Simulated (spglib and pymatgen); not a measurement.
Simulated powder pattern, Co Kα, λ = 1.79026 Å (kinematic, ideal powder, no thermal factors, no anomalous dispersion; the 14 strongest lines at most, above 1 %, up to 2θ = 90°):

```csv
2θ (°),I/Imax (%)
17.98,53
20.11,78
36.60,32
39.59,28
40.75,100
40.87,49
42.27,34
49.75,38
52.07,91
52.94,37
53.10,93
55.74,37
64.71,52
66.48,40
```

Problem. Pick the candidate that matches the pattern.
(A) V3Si, Pm-3n (No. 223), a = b = c = 4.6837 Å, α = β = γ = 90.00°
(B) VN, P-6m2 (No. 187), a = b = 2.7339 Å, c = 2.6414 Å, α = β = 90.00°, γ = 120.00°
(C) V3S4, C2/m (No. 12), a = 12.6755 Å, b = 3.2658 Å, c = 5.8465 Å, α = γ = 90.00°, β = 115.30°
(D) V5S8, C2/m (No. 12), a = 11.3695 Å, b = 6.6800 Å, c = 7.9949 Å, α = γ = 90.00°, β = 133.78°

Solution. C, V3S4, C2/m (No. 12), a = 12.6755 Å, b = 3.2658 Å, c = 5.8465 Å, α = γ = 90.00°, β = 115.30°

Other candidates: V5S8, DFT-relaxed, Materials Project mp-690772; V3Si, DFT-relaxed, Materials Project mp-2567; VN, DFT-relaxed, Materials Project mp-1018027.

Structure: Materials Project mp-1081, relaxed with DFT. Worked out with spglib and pymatgen to 0.01 Å.
